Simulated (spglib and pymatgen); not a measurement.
The cell below is in an arbitrary setting: basis, origin, orientation and order of atoms are not standard.

```cif
data_F28Pb4Tl4
_chemical_formula_sum 'F28 Pb4 Tl4'
_space_group_name_H-M_alt 'P 1'
_space_group_IT_number 1
_cell_length_a 8.78850
_cell_length_b 10.34560
_cell_length_c 18.86490
_cell_angle_alpha 36.683
_cell_angle_beta 40.152
_cell_angle_gamma 31.844
loop_
_space_group_symop_operation_xyz
  'x, y, z'
loop_
_atom_site_label
_atom_site_type_symbol
_atom_site_fract_x
_atom_site_fract_y
_atom_site_fract_z
_atom_site_occupancy
F1 F 0.52448 0.74513 0.59475 1
F2 F 0.47928 0.12063 0.69405 1
F3 F 0.95048 0.42343 0.95805 1
F4 F 0.52708 0.50203 0.81265 1
F5 F 0.05668 0.04323 0.19405 1
F6 F 0.54218 0.07313 0.94925 1
F7 F 0.05648 0.95913 0.85015 1
F8 F 0.53498 0.58033 0.44925 1
F9 F 0.04878 0.96493 0.55745 1
F10 F 0.92878 0.98443 0.12395 1
F11 F 0.92228 0.33283 0.54865 1
F12 F 0.10448 0.42463 0.31265 1
F13 F 0.49018 0.22563 0.38275 1
F14 F 0.96068 0.65273 0.65655 1
F15 F 0.22848 0.11293 0.26965 1
F16 F 0.43148 0.92793 0.91195 1
F17 F 0.65498 0.56083 0.88275 1
F18 F 0.15228 0.61733 0.09475 1
F19 F 0.64208 0.64553 0.23705 1
F20 F 0.66148 0.21243 0.45805 1
F21 F 0.52728 0.58613 0.15655 1
F22 F 0.94168 0.89973 0.76965 1
F23 F 0.05928 0.80013 0.41195 1
F24 F 0.35528 0.43233 0.73705 1
F25 F 0.09358 0.31963 0.62395 1
F26 F 0.04158 0.47213 0.05745 1
F27 F 0.62308 0.89253 0.35015 1
F28 F 0.63328 0.12183 0.04865 1
Pb1 Pb 0.28928 0.46613 0.54425 1
Pb2 Pb 0.32568 0.54793 0.96245 1
Pb3 Pb 0.25808 0.99733 0.04425 1
Pb4 Pb 0.29448 0.07913 0.46245 1
Tl1 Tl 0.74048 0.27663 0.73725 1
Tl2 Tl 0.84328 0.26863 0.26945 1
Tl3 Tl 0.86748 0.74443 0.76945 1
Tl4 Tl 0.71628 0.80083 0.23725 1
```

Q: Reduce this cell to its standard setting and name the space group.

A: Monoclinic, point group 2/m, Pearson symbol mP36; the primitive cell holds 36 atoms. Sites, in one of the equivalent choices of origin:

Space group P2₁/c (No. 14); a = 8.789 Å, b = 5.458 Å, c = 12.243 Å, α = γ = 90.00°, β = 117.38°

```tsv
atom	site	symmetry	x	y	z
Tl	4e	1	0.1865	0.7379	0.2661
Pb	4e	1	0.2682	0.2344	0.0409
F	4e	1	0.2965	0.0639	0.4086
F	4e	1	0.2979	0.5333	0.1532
F	4e	1	0.2739	0.0387	0.1907
F	4e	1	0.5307	0.1676	0.1206
F	4e	1	0.7641	0.1055	0.0453
F	4e	1	0.0033	0.2464	0.4459
F	4e	1	0.0432	0.3934	0.2337
```

Structure: Materials Project mp-1208131, relaxed with DFT. Analysis: spglib and pymatgen, 0.01 Å.
